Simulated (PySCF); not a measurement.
Gas-phase reaction: BF3.H2O + B2O2 + 4 H = 3 BF + 3 H2O

Method: PySCF energies plus ideal-gas RRHO corrections (1 bar). † marks an energy on the PBE0/def2-TZVP geometry and frequencies. CCSD(T) freezes the core. Open shells (unrestricted): H (multiplicity 2); the rest are closed-shell singlets. Adducts (BF3.H2O) have no counterpoise correction, and HF, PBE, BLYP, B3LYP and PBE0 lack dispersion. BF3.H2O: computed as isolated molecules; such fragments, hydroxides, amides, oligomers or adducts are transient or little studied in the gas. CCSD(T) isn't extrapolated to the basis-set limit; its ΔH°(298 K) is 90.2 kJ in def2-SVP and -58.5 kJ in def2-TZVPP. The harmonic model lacks anharmonicity and excited electronic states, which grow with temperature; levels with a mode under 35 cm⁻¹ are left out. Internal rotation in BF3.H2O is treated as a harmonic vibration of one conformer, which makes the entropy rough. Warning, large T1 diagnostic: B2O2 (CCSD(T)/def2-SVP†, CCSD(T)/def2-TZVPP†).

ΔH° and ΔS° at 298 K: BLYP/def2-TZVP† -10 kJ, 140 J/K; CCSD(T)/def2-SVP† 90 kJ, 140 J/K; CCSD(T)/def2-TZVPP† -59 kJ, 140 J/K; M06-2X/def2-TZVP† 8 kJ, 140 J/K.

Question: With the heat capacities included, give log10 K (1 bar) at 600, 1000, 1200, 1400, 1800 K from BLYP/def2-TZVP†, CCSD(T)/def2-SVP†, CCSD(T)/def2-TZVPP†, M06-2X/def2-TZVP†.

Answer: 
```
T (K)  BLYP/def2-TZVP†  CCSD(T)/def2-SVP†  CCSD(T)/def2-TZVPP†  M06-2X/def2-TZVP†
-----  ---------------  -----------------  -------------------  -----------------
600                7.6               -1.1                 11.9                6.1
1000               6.3                1.1                  8.9                5.4
1200               5.8                1.4                  7.9                5.0
1400               5.3                1.6                  7.2                4.7
1800               4.6                1.7                  6.0                4.1
```
